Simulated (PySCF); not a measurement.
Gas-phase reaction: 2 AlF₃.NH₃ + AlH₃ → 3 AlH + 6 HF + N₂

Computed with PySCF and rigid-rotor harmonic-oscillator thermochemistry at 1 bar. † marks an energy on the PBE0/def2-TZVP geometry and frequencies; other levels use their own. MP2 freezes the core. All species are closed-shell singlets. B3LYP is the form with VWN-RPA correlation. Adducts (AlF₃.NH₃) have no counterpoise correction, and HF, PBE, BLYP, B3LYP and PBE0 lack dispersion. AlF₃.NH₃, AlH₃: computed as isolated molecules; such fragments, hydroxides, amides, oligomers or adducts are transient or little studied in the gas. MP2 isn't extrapolated to the basis-set limit. Warning, point group unlike the PBE0 one: AlF₃.NH₃ (PBE/def2-SVP).

ωB97X-V/def2-TZVP† gives ΔH°(298 K) = 1886 kJ.

Task: What do PBE/def2-SVP, MP2/def2-SVP†, B3LYP/def2-TZVP† give?

Result: PBE/def2-SVP: 1897 kJ; MP2/def2-SVP†: 1879 kJ; B3LYP/def2-TZVP†: 1801 kJ. For scale, ΔH°(298 K) is 1886 kJ at this level, 1836 kJ at ωB97M-V/def2-TZVP†, and runs from 1729 to 1994 kJ over the 19 levels computed.
